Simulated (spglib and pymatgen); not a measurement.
# Na(MoSe)$_{3}$ in P6₃/m

```cif
data_Mo6Na2Se6
_chemical_formula_sum 'Na2 Mo6 Se6'
_space_group_name_H-M_alt 'P63/m'
_space_group_IT_number 176
_space_group_name_Hall '-P 6c'
_cell_length_a 8.87796
_cell_length_b 8.87796
_cell_length_c 4.52226
_cell_angle_alpha 90.000
_cell_angle_beta 90.000
_cell_angle_gamma 120.000
loop_
_atom_site_label
_atom_site_type_symbol
_atom_site_symmetry_multiplicity
_atom_site_Wyckoff_symbol
_atom_site_fract_x
_atom_site_fract_y
_atom_site_fract_z
_atom_site_occupancy
Na1 Na 2 c 0.33333 0.66667 0.25000 1
Mo1 Mo 6 h 0.02552 0.18469 0.25000 1
Se1 Se 6 h 0.36581 0.31623 0.25000 1
```

Q: State what symmetry allows for the dielectric, piezoelectric and elastic tensors.

A: 
* **Point group**: 6/m
* **Centre of inversion**: yes
* **Chiral (Sohncke) group**: no
* **Spontaneous polarisation**: forbidden
* **Dielectric tensor**: 2 independent; non-zero ε11, ε22, ε33
* **Piezoelectric tensor**: all zero
* **Elastic tensor**: 5 independent; non-zero C11, C12, C13, C22, C23, C33, C44, C55, C66

(Cartesian frame: a along x, b in the xy plane; Voigt indices.)

The structure is the DFT-relaxed one (GGA, GGA+U or r2SCAN) of Materials Project entry mp-1103846. By spglib and pymatgen, symprec 0.01 Å.
